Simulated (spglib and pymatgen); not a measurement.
V$_{3}$Sb: one structure

```yaml
crystal:
  lattice:
    - [4.90963, 0.00000, 0.00000]
    - [0.00000, 4.90963, 0.00000]
    - [0.00000, 0.00000, 4.90963]
  atoms:
    - { symbol: V, position: [0.50000, 0.25000, 0.00000] }
    - { symbol: V, position: [0.50000, 0.75000, 0.00000] }
    - { symbol: V, position: [0.25000, 0.00000, 0.50000] }
    - { symbol: V, position: [0.75000, 0.00000, 0.50000] }
    - { symbol: V, position: [0.00000, 0.50000, 0.25000] }
    - { symbol: V, position: [0.00000, 0.50000, 0.75000] }
    - { symbol: Sb, position: [0.50000, 0.50000, 0.50000] }
    - { symbol: Sb, position: [0.00000, 0.00000, 0.00000] }
```

Problem. Write the same structure as an XYZ file.

Solution. 
```xyz
8
Lattice="4.9096 0.0000 0.0000 0.0000 4.9096 0.0000 0.0000 0.0000 4.9096" Properties=species:S:1:pos:R:3 pbc="T T T"
V      2.4548     1.2274     0.0000
V      2.4548     3.6822     0.0000
V      1.2274     0.0000     2.4548
V      3.6822     0.0000     2.4548
V      0.0000     2.4548     1.2274
V      0.0000     2.4548     3.6822
Sb     2.4548     2.4548     2.4548
Sb     0.0000     0.0000     0.0000
```

Coordinates from mp-1555 of the Materials Project (computed, not measured). Analysis: spglib and pymatgen, 0.01 Å.
